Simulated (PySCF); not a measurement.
Gas-phase reaction: SiCl₂F₂ → SiCl + F₂ + Cl

Method: PySCF energies (xtb for GFN2) plus ideal-gas RRHO corrections (1 bar). † marks an energy on the PBE0/def2-TZVP geometry and frequencies; other levels use their own. CCSD(T) freezes the core. 6-31G* has spherical d functions here. Open shells (unrestricted): SiCl (multiplicity 2, electronic degeneracy 4), Cl (multiplicity 2, electronic degeneracy 6); the rest are closed-shell singlets. GFN2 has no spin-polarisation term. Spin-orbit splitting is ignored; it lowers the true energy and changes the entropy of SiCl, Cl. B3LYP is the form with VWN-RPA correlation. CCSD(T) isn't extrapolated to the basis-set limit; its ΔH°(298 K) is 1291.2 kJ in def2-SVP and 1375.5 kJ in def2-TZVPP. The harmonic model lacks anharmonicity and excited electronic states, which grow with temperature; levels with a mode under 35 cm⁻¹ are left out.

```csv
level,"ΔE electronic, kJ","ΔH°(298 K), kJ","ΔS°(298 K), J/K","ΔG°(1800 K), kJ"
B3LYP/6-31G*,1305,1296,286,790
BLYP/def2-TZVP†,1296,1287,286,782
CCSD(T)/def2-TZVPP†,1385,1376,286,871
GFN2-xTB,1200,1190,278,699
HF/def2-TZVP†,1336,1327,286,822
PBE/def2-TZVP†,1339,1329,286,825
PBE0/def2-QZVP†,1387,1377,286,873
r2SCAN/def2-TZVP†,1409,1400,286,895
ωB97X-V/def2-TZVP†,1406,1396,286,892
```
ΔH° is lowest at GFN2-xTB and highest at r2SCAN/def2-TZVP†. No reference value is set beside these.
